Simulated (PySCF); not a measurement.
Mo(NH)(F)2(Cl)2 (Cl₂F₂HMoN), SMILES [Cl][Mo](=[NH])([F])([F])[Cl], multiplicity 1.

Geometry: PBE-D3(BJ)/def2-SVP. The spin state was assumed, not searched. The structure was generated by enumeration; whether it is a known compound was not checked. The def2 effective core potentials stand for the cores of Mo; spin–orbit coupling is left out.

Level of theory: TDA-PBE/def2-SVPD run with PySCF.

Vertical excitations. The molecule is in vacuum. State labels are in the subgroup C2v.

```csv
state,symmetry,energy (eV),λ (nm),f,main pairs
S1,B1,2.49,497,0.000,HOMO→LUMO 100 %
S2,A2,2.91,426,0.000,HOMO−3→LUMO 100 %
S3,B2,3.16,392,0.039,"HOMO−2→LUMO 74 %, HOMO−4→LUMO 18 %"
S4,A1,3.26,380,0.002,HOMO−1→LUMO 86 %
S5,B2,3.44,360,0.021,"HOMO−4→LUMO 80 %, HOMO−2→LUMO 14 %"
S6,B1,3.53,351,0.011,HOMO−5→LUMO 96 %
S7,B1,3.97,312,0.000,HOMO−1→LUMO+1 99 %
S8,A2,4.16,298,0.000,HOMO−2→LUMO+1 99 %
S9,A2,4.32,287,0.000,HOMO→LUMO+2 98 %
S10,A1,4.33,286,0.012,"HOMO→LUMO+1 70 %, HOMO−5→LUMO+1 18 %"
T1,A1,2.31,538,0,HOMO−1→LUMO 100 %
T2,B1,2.38,520,0,HOMO→LUMO 100 %
T3,B2,2.56,485,0,HOMO−2→LUMO 100 %
T4,A2,2.79,444,0,HOMO−3→LUMO 100 %
```
Triplets are in the Tamm–Dancoff approximation.
